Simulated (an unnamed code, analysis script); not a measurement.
# ZrMnP: spin spirals and exchange

Wanted: E(q) and the moments of ZrMnP along a path through the zone.

Method: PBE, PAW set soft_1, in the unnamed code.

This is a report of a sequence of runs, with most program output left out.

**1. Starting point**

The structure is orthorhombic, space group Pnma (No. 62). Conventional cell: a = 6.448 Å, b = 3.631 Å, c = 7.588 Å, α = 90.00°, β = 90.00°, γ = 90.00°. Nearest to Zr lie 5 P at 2.67 to 2.75 Å and 5 Mn at 2.91 to 2.99 Å. Nearest to Mn lie 4 P at 2.40 to 2.51 Å and 2 Mn at 2.67 Å and 5 Zr at 2.91 to 2.99 Å. Nearest to P lie 4 Mn at 2.40 to 2.51 Å and 5 Zr at 2.67 to 2.75 Å. Farther neighbours are not listed.

Structure file:

```cif
data_structure
_symmetry_space_group_name_H-M 'Pnma'
_symmetry_Int_Tables_number 62
_cell_length_a 6.4484
_cell_length_b 3.6314
_cell_length_c 7.5877
_cell_angle_alpha 90.000
_cell_angle_beta 90.000
_cell_angle_gamma 90.000
_cell_volume 177.68
loop_
_atom_site_label
_atom_site_type_symbol
_atom_site_symmetry_multiplicity
_atom_site_Wyckoff_symbol
_atom_site_fract_x
_atom_site_fract_y
_atom_site_fract_z
_atom_site_occupancy
Zr1 Zr 4 c 0.03300 0.25000 0.32389 1
Mn1 Mn 4 c 0.86521 0.75000 0.05990 1
P1 P 4 c 0.76515 0.25000 0.87225 1
```

The cell comes from the Materials Project, a database of computed structures, and the real compound, where it exists, may take another one.

The cell of this run holds 12 atoms, 4 of them with a starting moment; values «a cell» refer to the cell of the run in question.

**2. Collinear start 1: ferro ++++**

The order that a run ends on hangs on its start, so several orders are typed and the lowest is carried on.

The input, input.yaml:

```yaml
crystal:
  lattice:
    - [6.4484385102, 0.0, 0.0]
    - [0.0, 3.63143121, 0.0]
    - [0.0, 0.0, 7.5877317903]
  atoms:
    - { symbol: Zr, position: [0.03299612, 0.25, 0.32388589] }
    - { symbol: Zr, position: [0.53299612, 0.25, 0.17611411] }
    - { symbol: Zr, position: [0.46700388, 0.75, 0.82388589] }
    - { symbol: Zr, position: [0.96700388, 0.75, 0.67611411] }
    - { symbol: Mn, position: [0.86521084, 0.75, 0.05990145], spin: 3.5 }
    - { symbol: Mn, position: [0.63478916, 0.25, 0.55990145], spin: 3.5 }
    - { symbol: Mn, position: [0.36521084, 0.75, 0.44009855], spin: 3.5 }
    - { symbol: Mn, position: [0.13478916, 0.25, 0.94009855], spin: 3.5 }
    - { symbol: P, position: [0.76514632, 0.25, 0.87225216] }
    - { symbol: P, position: [0.26514631, 0.25, 0.62774784] }
    - { symbol: P, position: [0.23485368, 0.75, 0.12774784] }
    - { symbol: P, position: [0.73485368, 0.75, 0.37225216] }
magnetization:
  spin_polarized: true
kpoints:
  mp_grid: { grid: [4, 8, 4] }
hamiltonian:
  xc: pbe
  pseudopotentials: { kind: paw, paw: { folder: soft_1 } }
scf:
  occupations: { method: fermi_dirac, width: 0.05 }
  max_iter: 120
  convergence: { dr2_threshold: 1.0e-08 }
  lower_state_search: "off"
output:
  write_density: true
  write_potential: true
  elf: true
  volumetric_format: npy
```

The run is started by

```sh
$ dft run input.yaml --threads 2 --pin off --max-ram 5632MiB --backend cpu --events-out ev --progress --plain --runs-dir out
```

The job ended after 88 s (2 threads of Arm Neoverse V1, shared host; peak memory 1 GiB).

It ends ferromagnetic, with 2.01 μB on the largest site.

**3. Collinear start 2: antiferro +--+**

A self-consistent run from these starting moments shows which magnetic state they lead to.

Edit input.yaml of step 2 so:

```diff
@@ -11,4 +11,4 @@
     - { symbol: Mn, position: [0.86521084, 0.75, 0.05990145], spin: 3.5 }
-    - { symbol: Mn, position: [0.63478916, 0.25, 0.55990145], spin: 3.5 }
-    - { symbol: Mn, position: [0.36521084, 0.75, 0.44009855], spin: 3.5 }
+    - { symbol: Mn, position: [0.63478916, 0.25, 0.55990145], spin: -3.5 }
+    - { symbol: Mn, position: [0.36521084, 0.75, 0.44009855], spin: -3.5 }
     - { symbol: Mn, position: [0.13478916, 0.25, 0.94009855], spin: 3.5 }
@@ -30,6 +30 @@
   lower_state_search: "off"
-output:
-  write_density: true
-  write_potential: true
-  elf: true
-  volumetric_format: npy
```

The job ended after 89 s (2 threads; peak memory 1.2 GiB; 3 min of CPU time).

It ends antiferromagnetic, with 2.00 μB on the largest site.

**4. Collinear start 3: antiferro +-+-**

Edit input.yaml of step 3 so:

```diff
@@ -12,4 +12,4 @@
     - { symbol: Mn, position: [0.63478916, 0.25, 0.55990145], spin: -3.5 }
-    - { symbol: Mn, position: [0.36521084, 0.75, 0.44009855], spin: -3.5 }
-    - { symbol: Mn, position: [0.13478916, 0.25, 0.94009855], spin: 3.5 }
+    - { symbol: Mn, position: [0.36521084, 0.75, 0.44009855], spin: 3.5 }
+    - { symbol: Mn, position: [0.13478916, 0.25, 0.94009855], spin: -3.5 }
     - { symbol: P, position: [0.76514632, 0.25, 0.87225216] }
```

Run time: 2.6 min. Hardware: 2 threads; peak memory 1.1 GiB; 5.2 min of CPU time.

It ends antiferromagnetic, with 1.88 μB on the largest site.

**5. Which start is lowest**

```
   typed order  atoms        final state  energy (meV/atom)  largest moment (μB)
    ferro ++++     12      ferromagnetic               0.00                 2.01
antiferro +--+     12  antiferromagnetic              10.55                 2.00
antiferro +-+-     12  antiferromagnetic              55.70                 1.88
```

The session goes on from the lowest state with moments found, typed ferro ++++.

Spin moment in the atom's sphere by atom:

```
atom  spin moment in the atom's sphere (μB)
 Zr1                                  -0.08
 Zr2                                  -0.08
 Zr3                                  -0.08
 Zr4                                  -0.08
 Mn5                                   2.01
 Mn6                                   2.01
 Mn7                                   2.01
 Mn8                                   2.01
  P9                                  -0.02
 P10                                  -0.02
 P11                                  -0.02
 P12                                  -0.02
```

Tables count atoms from 1; parts of the log count from 0.

**6. The same state on a denser mesh**

Levels at the Fermi energy are partly filled, so moments and energy differences can hang on the k-mesh, and the state is solved again on a denser one.

Edit input.yaml of step 4 so:

```diff
@@ -10,6 +10,6 @@
     - { symbol: Zr, position: [0.96700388, 0.75, 0.67611411] }
-    - { symbol: Mn, position: [0.86521084, 0.75, 0.05990145], spin: 3.5 }
-    - { symbol: Mn, position: [0.63478916, 0.25, 0.55990145], spin: -3.5 }
-    - { symbol: Mn, position: [0.36521084, 0.75, 0.44009855], spin: 3.5 }
-    - { symbol: Mn, position: [0.13478916, 0.25, 0.94009855], spin: -3.5 }
+    - { symbol: Mn, position: [0.86521084, 0.75, 0.05990145], spin: 2.01 }
+    - { symbol: Mn, position: [0.63478916, 0.25, 0.55990145], spin: 2.01 }
+    - { symbol: Mn, position: [0.36521084, 0.75, 0.44009855], spin: 2.01 }
+    - { symbol: Mn, position: [0.13478916, 0.25, 0.94009855], spin: 2.01 }
     - { symbol: P, position: [0.76514632, 0.25, 0.87225216] }
@@ -21,3 +21,3 @@
 kpoints:
-  mp_grid: { grid: [4, 8, 4] }
+  mp_grid: { grid: [6, 11, 5] }
 hamiltonian:
@@ -30 +30,9 @@
   lower_state_search: "off"
+basis:
+  ecutwfc: 420.0
+checkpoint:
+  read: start
+  write: ck
+  compress: false
+  write_wavefunctions: false
+  write_every: 100000
```

The run is started by

```sh
$ dft run input.yaml --threads 4 --pin off --max-ram 11264MiB --backend cpu --events-out ev --progress --plain --runs-dir out
```

Run time: 44 s. Hardware: 4 threads; peak memory 1.5 GiB; 2.4 min of CPU time.

Spin moment in the atom's sphere by atom:

(Unchanged from step 5.)

The run ends ferromagnetic, with a net moment of 7.90 μB a cell.

Each spiral starts from these moments, tilted 90° from the rotation axis z (a flat spiral), with their directions locked in the turning frame; energies are taken at the locked directions, corrected for the field of the lock. Spin–orbit coupling is switched off, so the energy does not depend on how the axis lies in the crystal. The folder named start holds the saved collinear state, from which each run begins.

The runs on spinors take the mesh 4×8×4.

**7. q = (0, 0, 0)**

The reference is the same input at q = 0, so that basis and exchange-correlation form match those at other q. Every q is chosen so that q/2 is a mesh vector: every spiral then samples the k-points of q = 0, and much mesh noise cancels.

The input, input.yaml:

```yaml
crystal:
  lattice:
    - [6.4484385102, 0.0, 0.0]
    - [0.0, 3.63143121, 0.0]
    - [0.0, 0.0, 7.5877317903]
  atoms:
    - { symbol: Zr, position: [0.03299612, 0.25, 0.32388589] }
    - { symbol: Zr, position: [0.53299612, 0.25, 0.17611411] }
    - { symbol: Zr, position: [0.46700388, 0.75, 0.82388589] }
    - { symbol: Zr, position: [0.96700388, 0.75, 0.67611411] }
    - { symbol: Mn, position: [0.86521084, 0.75, 0.05990145], spin: 2.01, spin_axis: [1.0, 0.0, 0.0] }
    - { symbol: Mn, position: [0.63478916, 0.25, 0.55990145], spin: 2.01, spin_axis: [1.0, 0.0, 0.0] }
    - { symbol: Mn, position: [0.36521084, 0.75, 0.44009855], spin: 2.01, spin_axis: [1.0, 0.0, 0.0] }
    - { symbol: Mn, position: [0.13478916, 0.25, 0.94009855], spin: 2.01, spin_axis: [1.0, 0.0, 0.0] }
    - { symbol: P, position: [0.76514632, 0.25, 0.87225216] }
    - { symbol: P, position: [0.26514631, 0.25, 0.62774784] }
    - { symbol: P, position: [0.23485368, 0.75, 0.12774784] }
    - { symbol: P, position: [0.73485368, 0.75, 0.37225216] }
kpoints:
  mp_grid: { grid: [4, 8, 4] }
hamiltonian:
  xc: pbe
  pseudopotentials: { kind: paw, paw: { folder: soft_1 } }
scf:
  occupations: { method: fermi_dirac, width: 0.05 }
  max_iter: 120
  convergence: { dr2_threshold: 1.0e-08 }
  lower_state_search: "off"
basis:
  ecutwfc: 420.0
magnetization:
  noncollinear: true
  spin_spiral: { q: [0.0, 0.0, 0.0] }
  spin_locking: { lock_directions: true }
checkpoint:
  read: start
```

The run is started by

```sh
$ dft run input.yaml --threads 2 --pin off --max-ram 5632MiB --backend cpu --events-out ev --progress --plain --runs-dir out
```

The job ended after 9.3 min (2 threads; peak memory 3 GiB; 19 min of CPU time).

The largest moment is 2.01 μB, against 2.01 μB in the collinear run.

**8. q = (0, 0, 0.5)**

Only q changes. The cell stays that of the crystal, since the generalised Bloch theorem carries the rotation from cell to cell.

Edit input.yaml of step 7 so:

```diff
@@ -32,3 +32,3 @@
   noncollinear: true
-  spin_spiral: { q: [0.0, 0.0, 0.0] }
+  spin_spiral: { q: [0.0, 0.0, 0.5] }
   spin_locking: { lock_directions: true }
```

It took 12 min on 2 threads; peak memory 3.1 GiB.

The energy of the cell lies 100 meV above that at q = 0, and the largest moment is 1.99 μB against 2.01 μB.

**9. q = (0, 0.25, 0)**

Edit input.yaml of step 8 so:

```diff
@@ -32,3 +32,3 @@
   noncollinear: true
-  spin_spiral: { q: [0.0, 0.0, 0.5] }
+  spin_spiral: { q: [0.0, 0.25, 0.0] }
   spin_locking: { lock_directions: true }
```

Wall time 12 min (2 threads); peak memory 3.1 GiB.

The energy of the cell lies 269 meV above that at q = 0, and the largest moment is 1.93 μB against 2.01 μB.

**10. q = (0.5, 0, 0)**

Edit input.yaml of step 9 so:

```diff
@@ -32,3 +32,3 @@
   noncollinear: true
-  spin_spiral: { q: [0.0, 0.25, 0.0] }
+  spin_spiral: { q: [0.5, 0.0, 0.0] }
   spin_locking: { lock_directions: true }
```

Wall time 15 min (2 threads); peak memory 3.1 GiB.

The energy of the cell lies 154 meV above that at q = 0, and the largest moment is 1.96 μB against 2.01 μB.

**11. q = (0.5, 0.5, 0)**

Edit input.yaml of step 10 so:

```diff
@@ -32,3 +32,3 @@
   noncollinear: true
-  spin_spiral: { q: [0.5, 0.0, 0.0] }
+  spin_spiral: { q: [0.5, 0.5, 0.0] }
   spin_locking: { lock_directions: true }
```

It took 20 min on 2 threads; peak memory 3.2 GiB.

The energy of the cell lies 645 meV above that at q = 0, and the largest moment is 1.85 μB against 2.01 μB.

2 more runs differ from these in the same keys alone and are tabled below.

**12. Side runs that gave no result**

| changed | outcome |
| --- | --- |
| magnetization | refused or stopped by the program |

**13. The spirals together**

```
q (reciprocal lattice)  path length (1/Å)  E(q) − E(0) (meV a magnetic atom)  |m| Mn no. 5 (μB)  |m| Mn no. 6 (μB)  |m| Mn no. 7 (μB)  |m| Mn no. 8 (μB)
             (0, 0, 0)              0.000                               0.00               2.01               2.01               2.01               2.01
           (0.5, 0, 0)              0.487                              38.55               1.96               1.96               1.96               1.96
        (0.5, 0.25, 0)              0.920                              85.06               1.91               1.91               1.91               1.91
         (0.5, 0.5, 0)              1.352                             161.30               1.85               1.85               1.85               1.85
           (0, 0.5, 0)              1.839                             153.92               1.85               1.85               1.85               1.85
          (0, 0.25, 0)              2.272                              67.32               1.93               1.93               1.93               1.93
             (0, 0, 0)              2.705                               0.00               2.01               2.01               2.01               2.01
           (0, 0, 0.5)              3.119                              25.06               1.99               1.99               1.99               1.99
```

**14. Results**

- lowest point of the path: q = 0
- highest point: 161 meV a magnetic atom

What this shows: No spiral that was run lies below the ferromagnetic state at q = 0, and winding the moments costs up to 161 meV a magnetic atom. The moments change by at most 8 % from their size at q = 0, a modest change. No spin model is given, since this treatment keeps to cells with one magnetic atom. States with other phases between the sublattices can lie lower than any point of this path. The 7 spiral runs took 1.6 h of wall time, added up. The mesh is modest for this system and can leave errors of some meV. Energies are free energies at a smearing of 0.05 eV, and with partly filled levels differences shift, at times strongly, as the smearing goes to zero. In doubt: the program's search for lower states was switched off, so a lower magnetic state than those reached may exist.

[Logs and program files are shortened in this print: banners, set-up blocks, solver, clock and traceback lines can be left out without a mark of their own.]

[Logs are printed without paths, hosts, clocks, repeated set-up lines and the standing remarks that a program may print on its own settings, such as how far it seeks lower states.]

[Hosts, paths, dates, database ids (printed as entryN), source tags and the programs' standing remarks are cut or masked in the printed files.]
